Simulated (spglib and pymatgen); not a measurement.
Space group Pm-3m (No. 221); a = 4.0806 Å, b = 4.0806 Å, c = 4.0806 Å, α = 90.00°, β = 90.00°, γ = 90.00°

```
atom  site  symmetry       x       y       z
----  ----  --------  ------  ------  ------
Sr      1b      m-3m  0.5000  0.5000  0.5000
Mo      1a      m-3m  0.0000  0.0000  0.0000
O       3d    4/mm.m  0.0000  0.0000  0.5000
```

Q: Do the factor-group analysis of the Γ-point phonons.

A: Point group m-3m, 5 atoms in the primitive cell, 15 modes. Γ = 4T1u + T2u. Acoustic: T1u. IR active: 3T1u. Raman active: none. Silent: T2u. (Labels as in phonopy's character tables, standard setting.)

Coordinates from mp-18747 of the Materials Project (computed, not measured). (spglib and pymatgen; tolerance 0.01 Å.)
